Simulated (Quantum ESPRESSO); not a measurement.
Ba2ScTaO6, space group Fm-3m (No. 225):

```
CELL_PARAMETERS angstrom
      0.00000     4.15743     4.15743
      4.15743     0.00000     4.15743
      4.15743     4.15743     0.00000
ATOMIC_POSITIONS crystal
  Ba 0.25000 0.25000 0.25000
  Ba 0.75000 0.75000 0.75000
  Sc 0.50000 0.50000 0.50000
  Ta 0.00000 0.00000 0.00000
  O  0.75743 0.24257 0.24257
  O  0.24257 0.75743 0.75743
  O  0.24257 0.75743 0.24257
  O  0.75743 0.24257 0.75743
  O  0.24257 0.24257 0.75743
  O  0.75743 0.75743 0.24257
```
The geometry is a computed Materials Project entry, not a measured one. It is Ba2ScTaO6 in Fm-3m; whether this form has been observed was not checked. Stability against distortions was not tested. The run has no spin polarisation.

| site | Wyckoff letter | site symmetry |
|---|---|---|
| Ba | c | -43m |
| Sc | b | m-3m |
| Ta | a | m-3m |
| O | e | 4mm |

Cores are frozen. Against all-electron runs on small test molecules, this scheme's |Vzz| missed by −2 to +6 % on O.

Task: Where does symmetry force the field gradient to vanish or to be axial, and what does a PBE PAW density (pw.x of a modified build of Quantum ESPRESSO, JTH datasets) with the all-electron reconstruction of Petrilli and co-workers give?

Result: 
| site | by symmetry | Vzz (a.u.) | η_Q |
|---|---|---|---|
| Ba | vanishes (cubic site) | 0 | – |
| Sc | vanishes (cubic site) | 0 | – |
| Ta | vanishes (cubic site) | 0 | – |
| O | axial, η = 0 (an axis of order 3 or more) | 0.059 | 0.00 |
